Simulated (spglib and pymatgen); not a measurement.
**YbB$_{4}$ in P4/mbm**

Space group P4/mbm (No. 127); a = b = 7.123 Å, c = 4.074 Å, α = β = γ = 90.00°

```csv
atom,site,symmetry,x,y,z
Yb,4g,m.2m,0.3154,0.1846,0.0000
B,4e,4..,0.0000,0.0000,0.2048
B,4h,m.2m,0.0853,0.4147,0.5000
B,8j,m..,0.0366,0.1756,0.5000
```

The cell is strained by +3 % along [111]; perpendicular directions and fractional coordinates are kept.

**Question.** Give the symmetry of the changed crystal and its independent sites.

**Answer.** Monoclinic, point group 2/m (order 4, from 16), Pearson symbol mS40. (No energy is implied.) Sites in one of the equivalent settings:

Space group C2/m (No. 12); a = 10.3333 Å, b = 10.0731 Å, c = 4.0918 Å, α = γ = 90.00°, β = 91.18°

| atom | site | symmetry | x | y | z |
|---|---|---|---|---|---|
| Yb | 4i | m | 0.1846 | 0.0000 | 0.0000 |
| Yb | 4g | 2 | 0.0000 | 0.3154 | 0.0000 |
| B | 8j | 1 | 0.2500 | 0.2500 | 0.2049 |
| B | 4h | 2 | 0.5000 | 0.4147 | 0.5000 |
| B | 4i | m | 0.0853 | 0.5000 | 0.5000 |
| B | 8j | 1 | 0.1439 | 0.1805 | 0.5000 |
| B | 8j | 1 | 0.3195 | 0.1439 | 0.5000 |

Structure: Materials Project mp-1189298, relaxed with DFT. (spglib and pymatgen; tolerance 0.01 Å.)
